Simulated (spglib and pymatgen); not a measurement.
**MnFePd₆ structure problem**

Input:

```
CELL_PARAMETERS angstrom
      3.88244     0.00000     0.00000
      0.00000     3.88244     0.00000
      0.00000     0.00000     7.75924
ATOMIC_POSITIONS crystal
  Mn 0.00000 0.00000 0.50000
  Fe 0.00000 0.00000 0.00000
  Pd 0.50000 0.50000 0.00000
  Pd 0.50000 0.50000 0.50000
  Pd 0.50000 0.00000 0.24509
  Pd 0.50000 0.00000 0.75491
  Pd 0.00000 0.50000 0.24509
  Pd 0.00000 0.50000 0.75491
```

Problem. Find the space group, the conventional cell and the occupied Wyckoff positions.

Solution. Tetragonal, point group 4/mmm, Pearson symbol tP8; the primitive cell holds 8 atoms. Sites, in one of the equivalent choices of origin:

Space group P4/mmm (No. 123); a = 3.8824 Å, b = 3.8824 Å, c = 7.7592 Å, α = 90.00°, β = 90.00°, γ = 90.00°

```json
[
 {"atom": "Mn", "site": "1b", "symmetry": "4/mmm", "x": "0.0000", "y": "0.0000", "z": "0.5000"},
 {"atom": "Fe", "site": "1a", "symmetry": "4/mmm", "x": "0.0000", "y": "0.0000", "z": "0.0000"},
 {"atom": "Pd", "site": "1c", "symmetry": "4/mmm", "x": "0.5000", "y": "0.5000", "z": "0.0000"},
 {"atom": "Pd", "site": "1d", "symmetry": "4/mmm", "x": "0.5000", "y": "0.5000", "z": "0.5000"},
 {"atom": "Pd", "site": "4i", "symmetry": "2mm.", "x": "0.0000", "y": "0.5000", "z": "0.2451"}
]
```

The structure is the DFT-relaxed one (GGA, GGA+U or r2SCAN) of Materials Project entry mp-1221696. By spglib and pymatgen, symprec 0.01 Å.
